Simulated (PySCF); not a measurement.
Gas-phase reaction: Al2H6 + 2 F2 ⇌ 2 AlH + 4 HF

Method: PySCF energies plus ideal-gas RRHO corrections (1 bar). † marks an energy on the PBE0/def2-TZVP geometry and frequencies; other levels use their own. MP2 and CCSD(T) freeze the core. 6-31G* has spherical d functions here. All species are closed-shell singlets. B3LYP is the form with VWN-RPA correlation. Al2H6: computed as isolated molecules; such fragments, hydroxides, amides, oligomers or adducts are transient or little studied in the gas. MP2 isn't extrapolated to the basis-set limit; its ΔH°(298 K) is -669.5 kJ in def2-SVP and -743.9 kJ in def2-TZVPP. CCSD(T) isn't extrapolated to the basis-set limit; its ΔH°(298 K) is -637.4 kJ in def2-SVP and -702.4 kJ in def2-TZVPP. The harmonic model lacks anharmonicity and excited electronic states, which grow with temperature; levels with a mode under 35 cm⁻¹ are left out.

```tsv
level	ΔE electronic, kJ	ΔH°(298 K), kJ	ΔS°(298 K), J/K	ΔG°(1000 K), kJ
B3LYP/6-31G*	-490	-484	391	-878
BLYP/def2-TZVP†	-644	-634	391	-1027
CCSD(T)/def2-TZVPP†	-713	-702	391	-1095
HF/def2-TZVP†	-797	-786	391	-1179
M06-2X/def2-TZVP†	-723	-712	391	-1105
MP2/def2-SVP†	-680	-670	391	-1062
MP2/def2-TZVPP†	-754	-744	391	-1137
PBE/def2-TZVP†	-613	-603	391	-996
ωB97X-V/def2-TZVP†	-622	-612	391	-1005
```
ΔH° is lowest at HF/def2-TZVP† and highest at B3LYP/6-31G*. No reference value is set beside these.
